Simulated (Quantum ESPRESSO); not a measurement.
## Rb₂LiSbCl₆ (Fm-3m) under strain

```
LiRb2Cl6Sb
1.0
    0.00000     5.18023     5.18023
    5.18023     0.00000     5.18023
    5.18023     5.18023     0.00000
Rb Li Sb Cl
2 1 1 6
Cartesian
  7.77034   7.77034   7.77034
  2.59011   2.59012   2.59011
  5.18023   5.18023   5.18023
  0.00000   0.00000   0.00000
  2.64288   5.18023   5.18023
  7.71758   5.18023   5.18023
  5.18023   2.64288   5.18023
  5.18023   7.71758   5.18023
  5.18023   5.18023   2.64288
  5.18023   5.18023   7.71758
```
The cell was made here from a computed Materials Project entry: atoms relaxed in the unchanged cell (PBE without dispersion, pw.x of a modified build of Quantum ESPRESSO, symmetry kept). The parent is Rb2LiSbCl6 in Fm-3m; whether this form has been observed was not checked. Stability against distortions was not tested.

The last row's change in full: strained by +2 % along the cube axis and by -1 % across it, atoms relaxed (PBE, pw.x of Quantum ESPRESSO); the other rows go along the same path.

Method: field gradients by PBE PAW (JTH datasets; density from pw.x of Quantum ESPRESSO, gradients reconstructed from it by a script), 25 Ha, k-mesh 4×4×4 through Γ. Values are those of the named site's first atom. Cores are frozen. Against all-electron runs on small test molecules, this scheme's |Vzz| missed by +6 % on Li, −3 to −9 % on Cl. Rb, Sb had no test against all-electron runs. Spin–orbit coupling is left out, a limit on Sb.

Unchanged cell: Vzz Rb (a.u.) = 0.000, Vzz Li (a.u.) = 0.000, Vzz Sb (a.u.) = 0.000, Vzz Cl1 (a.u.) = 1.121, Vzz Cl2 (a.u.) = 1.121.

Task: How do these values move along the path (axial strain (%): -2, +2)?

Result: 
```
axial strain (%)  Vzz Rb (a.u.)  Vzz Li (a.u.)  Vzz Sb (a.u.)  Vzz Cl1 (a.u.)  Vzz Cl2 (a.u.)
----------------  -------------  -------------  -------------  --------------  --------------
-2                       -0.006         -0.005         -0.011           1.114           1.126
0                         0.000          0.000          0.000           1.121           1.121
+2                        0.011          0.005          0.024           1.124           1.107
```

As single numbers, gradients under 0.02 a.u. lie near what cutoff and mesh leave (some 0.003 a.u. in our sweeps); these rows share cutoff and mesh counts, so their differences are steadier.
